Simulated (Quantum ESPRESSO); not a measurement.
# Quadrupole interaction in Rb$_{2}$LiLaCl$_{6}$

```
CELL_PARAMETERS angstrom
      0.00000     5.36482     5.36482
      5.36482     0.00000     5.36482
      5.36482     5.36482     0.00000
ATOMIC_POSITIONS crystal
  Rb 0.75000 0.75000 0.75000
  Rb 0.25000 0.25000 0.25000
  Li 0.50000 0.50000 0.50000
  La 0.00000 0.00000 0.00000
  Cl 0.74210 0.25790 0.25790
  Cl 0.25790 0.74210 0.74210
  Cl 0.25790 0.74210 0.25790
  Cl 0.74210 0.25790 0.74210
  Cl 0.25790 0.25790 0.74210
  Cl 0.74210 0.74210 0.25790
```
Geometry: a computed entry of the Materials Project; it was not checked against measured cells. It is Rb2LiLaCl6 in Fm-3m; whether this form has been observed was not checked. Stability against distortions was not tested. The run has no spin polarisation.

Principal values are ordered |Vxx| ≤ |Vyy| ≤ |Vzz|, η = (Vxx − Vyy)/Vzz, and C_Q = eQVzz/h is given by its size. Cores are frozen. Against all-electron runs on small test molecules, this scheme's |Vzz| missed by −3 to −9 % on Cl.

Quadrupole moments taken as inputs (sizes, barn, from the tables of PySCF and pymatgen): ⁸⁵Rb 0.276, ⁷Li 0.0401, ¹³⁹La 0.2, ³⁵Cl 0.0817.

What do the calculations give at each independent site (field gradients by PBE PAW (JTH datasets; density from pw.x of a modified build of Quantum ESPRESSO, gradients reconstructed from it by a script), 30 Ha, k-mesh 4×4×4 through Γ)?


```csv
site,site symmetry,Vzz (10²¹ V/m²),η_Q,∣C_Q∣ (MHz)
"Rb (atoms 1, 2)",-43m,0,–,0 (⁸⁵Rb)
Li (atom 3),m-3m,0,–,0 (⁷Li)
La (atom 4),m-3m,0,–,0 (¹³⁹La)
"Cl (atoms 5, 6, 7, 8, 9, 10)",4mm,2.56,0.00,5.06 (³⁵Cl)
```
